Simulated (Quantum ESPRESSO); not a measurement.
Quantum ESPRESSO 7.5 runs on several systems. Levels: (1) DFT, PBE, plane waves, SSSP 1.1.2 efficiency PBE; (2) DFT, PBE, plane waves, PseudoDojo 0.5 standard norm-conserving PBE (local tails restored to the Coulomb form). Common settings: task = scf, tprnfor = true, tstress = false, diagonalization = david (default), mixing_mode = plain (default), mixing_beta = 0.7 (default), mixing_ndim = 8 (default).

One run each, counts alone.

| no. | system | kind | level | k_points | ecutwfc | ecutrho | occupations | k-points computed | bands | electrons | layout | SCF iterations |
|---|---|---|---|---|---|---|---|---|---|---|---|---|
| 1 | Al(100) slab of 6 layers, 1x1 (Al6), unrelaxed, 6 atoms | metal, slab or sheet | (1) | 14×14×1 | 45 Ry | 360 Ry | smearing | 36 | 13 | 18 | 8 ranks | 14 |
| 2 | rock-salt MnO (type II order), antiferromagnetic, 4 atoms, spin-polarised from an antiferromagnetic start (nspin = 2, starting_magnetization ±0.5 on Mn) | compound, bulk, spin-polarised | (1) | 9×9×9 | 45 Ry | 360 Ry | smearing | 85 | 25 | 42 | 8 ranks | 14 |
| 3 | unreconstructed Si(100) slab of 9 layers, 1x1, atoms displaced (Si9), unrelaxed, 9 atoms | group-14 elements, slab or sheet | (2) | 5×5×1 | 36 Ry | 144 Ry | smearing | 13 | 22 | 36 | 8 ranks | 17 |
| 4 | hcp Ru, atoms displaced (Ru8), 8 atoms | metal, bulk | (1) | 3×3×3 | 45 Ry | 360 Ry | smearing | 14 | 77 | 128 | 8 ranks | 18 |
| 5 | diamond-structure Si with 4 Ge on Si sites, atoms displaced (Ge4Si12), unrelaxed at the host's lattice constant, 16 atoms | group-14 elements, bulk | (1) | 2×2×2 | 45 Ry | 360 Ry | smearing | 8 | 62 | 104 | 8 ranks | 10 |
| 6 | fcc Al, atoms displaced (Al16), 16 atoms | metal, long cell | (2) | 4×4×1 | 40 Ry | 160 Ry | smearing | 10 | 29 | 48 | 8 ranks | 17 |
| 7 | hBN sheet, 2x2, atoms displaced (B4N4), 8 atoms | compound, slab or sheet | (1) | 3×3×1 | 45 Ry | 360 Ry | fixed | 5 | 16 | 32 | 8 ranks | 15 |
| 8 | cubic perovskite BaTiO3, atoms displaced (Ba3Ti3O9), 15 atoms | compound, bulk | (1) | 4×4×2 | 45 Ry | 360 Ry | fixed | 20 | 60 | 120 | 8 ranks | 28 |
| 9 | bcc Fe (Fe8), 8 atoms, spin-polarised from a ferromagnetic start (nspin = 2, starting_magnetization 0.3 on Fe) | metal, bulk, spin-polarised | (1) | 3×3×3 | 45 Ry | 360 Ry | smearing | 4 | 77 | 128 | 8 ranks | 15 |
| 10 | Al(111) slab of 6 layers, 1x1, atoms displaced (Al6), unrelaxed, 6 atoms | metal, slab or sheet | (1) | 10×10×1 | 45 Ry | 360 Ry | smearing | 52 | 13 | 18 | 8 ranks | 16 |

Changes, each made alone in every run:
A. diagonalization: david (default) → paro
B. diagonalization: david (default) → rmm-davidson

### Question
For which of these systems does each change cut the SCF iterations by over a quarter (and by three or more), and for which does it raise them so?

### Answer
- A helps for 2, 7 and costs for no system; within the bar: 1, 3, 4, 5, 6, 8, 9, 10. Ratios by kind (metal, slab or sheet: 0.79 to 1.1).
- B helps for no system and costs for 1, 10; within the bar: 2, 3, 4, 5, 6, 7, 9; cut by our time limit: 8. Ratios by kind (metal, slab or sheet: 1.4 to 1.9).

```json
[
 {"no.": "1", "before": "14", "A (ratio)": "11 (0.79)", "B (ratio)": "20 (1.4)"},
 {"no.": "2", "before": "14", "A (ratio)": "10 (0.71)", "B (ratio)": "14 (1.0)"},
 {"no.": "3", "before": "17", "A (ratio)": "15 (0.88)", "B (ratio)": "17 (1.0)"},
 {"no.": "4", "before": "18", "A (ratio)": "18 (1.0)", "B (ratio)": "21 (1.2)"},
 {"no.": "5", "before": "10", "A (ratio)": "10 (1.0)", "B (ratio)": "11 (1.1)"},
 {"no.": "6", "before": "17", "A (ratio)": "15 (0.88)", "B (ratio)": "19 (1.1)"},
 {"no.": "7", "before": "15", "A (ratio)": "9 (0.60)", "B (ratio)": "13 (0.87)"},
 {"no.": "8", "before": "28", "A (ratio)": "23 (0.82)", "B (ratio)": "cut by our time limit"},
 {"no.": "9", "before": "15", "A (ratio)": "14 (0.93)", "B (ratio)": "18 (1.2)"},
 {"no.": "10", "before": "16", "A (ratio)": "18 (1.1)", "B (ratio)": "30 (1.9)"}
]
```

Pairs with a ratio agree in their result (bars such as 1.0 meV/atom in energy, 10 meV/Å in forces (largest component)). An iteration's cost differs between solvers, so these counts don't give the time.
